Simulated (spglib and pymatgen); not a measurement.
Space group R3m, hexagonal axes (No. 160); a = b = 4.2436 Å, c = 30.7395 Å, α = β = 90.00°, γ = 120.00°

```csv
atom,site,symmetry,x,y,z
Bi,3a,3m,0.0000,0.0000,0.6065
Bi,3a,3m,0.0000,0.0000,0.3968
Te,3a,3m,0.0000,0.0000,0.2150
Se,3a,3m,0.0000,0.0000,0.0024
Se,3a,3m,0.0000,0.0000,0.7793
```

All Se atoms are moved by 0.15 Å along [010], the rest is kept.

Problem. Give the symmetry of the changed crystal and its independent sites.

Solution. Triclinic, point group 1 (order 1, from 6), Pearson symbol aP5. Geometry alone; nothing is said of energy. Sites in one of the equivalent settings:

Space group P1 (No. 1); a = b = 4.244 Å, c = 10.535 Å, α = β = 78.38°, γ = 60.00°

| atom | site | symmetry | x | y | z |
|---|---|---|---|---|---|
| Bi | 1a | 1 | 0.6065 | 0.6065 | 0.1805 |
| Bi | 1a | 1 | 0.3968 | 0.3968 | 0.8096 |
| Te | 1a | 1 | 0.2150 | 0.2150 | 0.3551 |
| Se | 1a | 1 | 0.0024 | 0.9671 | 0.9927 |
| Se | 1a | 1 | 0.7793 | 0.7440 | 0.6620 |

The structure is the DFT-relaxed one (GGA, GGA+U or r2SCAN) of Materials Project entry mp-1227356. (spglib and pymatgen; tolerance 0.01 Å.)
